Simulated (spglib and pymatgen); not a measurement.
A powder of Li4Mg is trigonal.

Simulated powder pattern, Cu Kα, λ = 1.54184 Å (kinematic, ideal powder, no thermal factors, no anomalous dispersion; the 18 strongest lines at most, above 1 %, up to 2θ = 90°):

```csv
2θ (°),I/Imax (%)
6.93,100
13.88,23
20.88,8.7
27.97,4.1
33.82,7.4
34.07,7.2
35.06,6.7
35.16,11
35.78,32
37.64,5.5
38.77,5.0
41.37,21
42.82,3.8
59.52,7.0
60.35,6.7
71.05,3.9
71.81,7.6
72.18,3.7
```

Question: Assign Miller indices and find the cell.

Answer: Centring R, a = b = 3.067 Å, c = 38.284 Å, α = β = 90.00°, γ = 120.00°. Lines: 6.93° (0003), 13.88° (0006), 20.88° (0009), 27.97° (0 0 0 12), 33.82° (1 0 -1 1), 34.07° (0 1 -1 2), 35.06° (1 0 -1 4), 35.16° (0 0 0 15), 35.78° (0 1 -1 5), 37.64° (1 0 -1 7), 38.77° (0 1 -1 8), 41.37° (1 0 -1 10), 42.82° (0 1 -1 11), 59.52° (0 1 -1 20), 60.35° (1 1 -2 0), 71.05° (1 0 -1 25), 71.81° (1 1 -2 15), 72.18° (2 0 -2 5). The structure behind the pattern has space group R-3m, hexagonal axes (No. 166); the lines alone need not fix it.

Structure: Materials Project mp-1222419, relaxed with DFT. Analysis: spglib and pymatgen, 0.01 Å.
